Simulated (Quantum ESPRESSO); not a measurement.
Band energies of LiYSe$_{2}$

```
LiYSe2
1.0
    2.00626     1.15831     6.37853
   -2.00626     1.15831     6.37853
    0.00000    -2.31663     6.37853
Li Se Y
1 2 1
Direct
  0.50000   0.50000   0.50000
  0.75181   0.75181   0.75181
  0.24819   0.24819   0.24819
  0.00000   0.00000   0.00000
```

norm-conserving PBE (stringent potentials; Quantum ESPRESSO, 104 Ry, no spin-orbit coupling); path ΓLB1,BZΓX,QFP1Z,LP; energies in eV from the valence-band maximum.

```
k (1/Å)  point  band 27  band 28  band 29  band 30  band 31  band 32  band 33  band 34
-------  -----  -------  -------  -------  -------  -------  -------  -------  -------
0.00         Γ    -1.78    -1.78    -0.16    -0.16     0.00     2.79     2.79     3.19
0.34              -2.30    -1.78    -1.56    -0.56    -0.37     2.57     3.46     3.47
0.69              -2.99    -2.52    -1.96    -1.31    -0.81     2.19     4.28     4.44
0.92         L    -2.85    -2.61    -2.04    -1.42    -0.82     2.11     4.47     4.66
1.04              -2.88    -2.59    -2.04    -1.43    -1.01     2.29     4.44     4.58
1.39              -3.09    -2.76    -2.39    -1.66    -1.25     3.47     3.71     3.74
1.51        B1    -3.13    -2.62    -2.51    -1.48    -1.09     3.16     3.36     4.14
1.51         B    -3.13    -2.62    -2.51    -1.48    -1.09     3.16     3.36     4.14
1.62              -3.19    -2.49    -2.37    -1.34    -0.93     2.92     3.07     4.45
1.94              -3.04    -1.83    -1.75    -1.40    -0.65     2.66     2.71     4.47
2.27              -2.61    -1.65    -1.22    -0.98    -0.59     2.80     2.81     3.42
2.48         Z    -2.09    -1.68    -1.68    -0.34    -0.34     2.77     2.83     2.83
2.61              -1.70    -1.70    -1.60    -0.31    -0.31     2.82     2.83     2.83
2.98         Γ    -1.78    -1.78    -0.16    -0.16     0.00     2.79     2.79     3.19
3.27              -2.18    -1.86    -1.20    -0.59    -0.18     2.90     3.00     3.47
3.57              -2.82    -2.57    -1.83    -1.43    -1.01     3.09     3.28     4.14
3.86              -2.75    -2.71    -2.19    -1.91    -1.35     3.40     3.65     4.20
4.06         X    -2.97    -2.82    -2.42    -1.55    -1.13     3.14     3.72     3.84
4.06         Q    -2.97    -2.82    -2.42    -1.55    -1.13     3.14     3.72     3.84
4.42              -3.17    -1.82    -1.61    -1.37    -1.08     1.61     4.08     4.58
4.54         F    -3.20    -1.63    -1.40    -1.38    -1.22     1.42     4.37     4.55
4.54        P1    -3.20    -1.77    -1.59    -1.23    -1.20     1.56     4.38     4.53
4.63              -3.24    -1.71    -1.49    -1.24    -1.18     1.55     4.17     4.43
4.88              -3.00    -1.62    -1.55    -1.15    -0.95     1.90     3.82     3.84
5.13              -2.60    -1.63    -1.22    -1.08    -0.65     2.52     3.21     3.42
5.39         Z    -2.09    -1.68    -1.68    -0.34    -0.34     2.77     2.83     2.83
5.39         L    -2.85    -2.61    -2.04    -1.42    -0.82     2.11     4.47     4.66
5.72         P    -3.20    -1.77    -1.59    -1.23    -1.20     1.56     4.38     4.53
```

The PBE gap is indirect, 1.42 eV, from Γ to F; the smallest direct gap is 2.64 eV.

Spin-orbit splittings are left out.

Geometry relaxed with PBEsol.

The structure is a Materials Project entry; no match was found in the copy of COD used, and its stability was not checked.
